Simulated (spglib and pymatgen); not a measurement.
```yaml
crystal:
  lattice:
    - [9.69500, 0.00000, 0.00000]
    - [-4.84750, 8.39612, 0.00000]
    - [0.00000, 0.00000, 6.64404]
  atoms:
    - { symbol: Pr, position: [0.33333, 0.66667, 0.50000] }
    - { symbol: Pr, position: [0.66667, 0.33333, 0.50000] }
    - { symbol: Pr, position: [0.66667, 0.33333, 0.00000] }
    - { symbol: Pr, position: [0.33333, 0.66667, 0.00000] }
    - { symbol: Pr, position: [0.74249, 0.00000, 0.25000] }
    - { symbol: Pr, position: [0.25751, 0.00000, 0.75000] }
    - { symbol: Pr, position: [0.74249, 0.74249, 0.75000] }
    - { symbol: Pr, position: [0.25751, 0.25751, 0.25000] }
    - { symbol: Pr, position: [0.00000, 0.74249, 0.25000] }
    - { symbol: Pr, position: [0.00000, 0.25751, 0.75000] }
    - { symbol: Cu, position: [0.00000, 0.00000, 0.50000] }
    - { symbol: Cu, position: [0.00000, 0.00000, 0.00000] }
    - { symbol: Bi, position: [0.38466, 0.00000, 0.25000] }
    - { symbol: Bi, position: [0.61534, 0.00000, 0.75000] }
    - { symbol: Bi, position: [0.38466, 0.38466, 0.75000] }
    - { symbol: Bi, position: [0.61534, 0.61534, 0.25000] }
    - { symbol: Bi, position: [0.00000, 0.38466, 0.25000] }
    - { symbol: Bi, position: [0.00000, 0.61534, 0.75000] }
```

**Question.** Compute the reciprocal basis b1, b2, b3 (a_i·b_j = 2π δ_ij).

**Answer.** rows in 1/Å:
```
0.6481  0.3742  0.0000
0.0000  0.7483  0.0000
0.0000  0.0000  0.9457
```

Zone volume 0.4586 Å⁻³.

**Question.** How many irreducible k-points remain of a Γ-centred 4×4×5 mesh, with time reversal?

**Answer.** 12 of 80.

The structure is the DFT-relaxed one (GGA, GGA+U or r2SCAN) of Materials Project entry mp-1188561. Worked out with spglib and pymatgen to 0.01 Å.
